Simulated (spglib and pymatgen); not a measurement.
## KCrF3: a form to analyse

```cif
data_Cr4F12K4
_chemical_formula_sum 'K4 Cr4 F12'
_space_group_name_H-M_alt 'Ibam'
_space_group_IT_number 72
_space_group_name_Hall '-I 2 2c'
_cell_length_a 5.96842
_cell_length_b 5.99137
_cell_length_c 8.07680
_cell_angle_alpha 90.000
_cell_angle_beta 90.000
_cell_angle_gamma 90.000
loop_
_atom_site_label
_atom_site_type_symbol
_atom_site_symmetry_multiplicity
_atom_site_Wyckoff_symbol
_atom_site_fract_x
_atom_site_fract_y
_atom_site_fract_z
_atom_site_occupancy
K1 K 4 a 0.00000 0.00000 0.25000 1
Cr1 Cr 4 d 0.00000 0.50000 0.00000 1
F1 F 8 j 0.25498 0.22167 0.00000 1
F2 F 4 b 0.00000 0.50000 0.25000 1
```

Which lines does a powder of this crystal give with Ag Kα radiation (λ = 0.560885 Å)?

Simulated powder pattern, Ag Kα, λ = 0.560885 Å (kinematic, ideal powder, no thermal factors, no anomalous dispersion; the 30 strongest lines at most, above 1 %, up to 2θ = 30°):

```csv
2θ (°),d (Å),I/Imax (%),hkl
7.61,4.228,25,(110)
7.96,4.038,11,(002)
10.74,2.996,28,(020)
10.78,2.984,26,(200)
11.02,2.920,100,(112)
13.39,2.406,9.8,(022)
13.42,2.400,11,(202)
15.25,2.114,80,(220)
15.97,2.019,36,(004)
17.22,1.873,4.6,(222)
17.71,1.822,5.0,(114)
18.83,1.715,21,(132)
18.87,1.710,21,(312)
19.28,1.674,10,(024)
19.31,1.672,9.8,(204)
21.58,1.498,11,(040)
21.67,1.492,12,(400)
22.15,1.460,45,(224)
24.19,1.339,5.7,(240)
24.24,1.336,4.9,(420)
24.33,1.331,9.6,(332)
25.26,1.283,8.1,(116)
26.96,1.203,9.8,(044)
27.03,1.200,11,(404)
28.79,1.128,5.3,(152)
28.89,1.124,5.3,(512)
29.11,1.116,6.0,(244)
29.16,1.114,5.3,(424)
29.62,1.097,4.7,(136)
29.65,1.096,4.6,(316)
```

Structure: Materials Project mp-1180782, relaxed with DFT. (spglib and pymatgen; tolerance 0.01 Å.)
